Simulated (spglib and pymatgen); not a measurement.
# TbAl2: one structure

Space group Fd-3m, origin choice 1 (No. 227); a = b = c = 7.8510 Å, α = β = γ = 90.00°

```
atom  site  symmetry       x       y       z
----  ----  --------  ------  ------  ------
Tb      8b      -43m  0.5000  0.5000  0.5000
Al     16c      .-3m  0.1250  0.1250  0.1250
```

Which reflections appear in the electron diffraction pattern down [1 -1 0]?

one of each Friedel pair, out to 0.66 1/Å (kinematic intensities, thin crystal, no double diffraction; above 0.5 % of the strongest):

```csv
hkl,g (1/Å),d (Å),I (%)
111,0.221,4.533,18
1 1 -1,0.221,4.533,18
220,0.360,2.776,100
113,0.422,2.367,86
1 1 -3,0.422,2.367,86
222,0.441,2.266,33
2 2 -2,0.441,2.266,33
004,0.509,1.963,8.3
331,0.555,1.801,8.4
3 3 -1,0.555,1.801,8.4
224,0.624,1.603,41
2 2 -4,0.624,1.603,41
333,0.662,1.511,35
3 3 -3,0.662,1.511,35
115,0.662,1.511,35
1 1 -5,0.662,1.511,35
```

Structure: Materials Project mp-756, relaxed with DFT. Analysis: spglib and pymatgen, 0.01 Å.
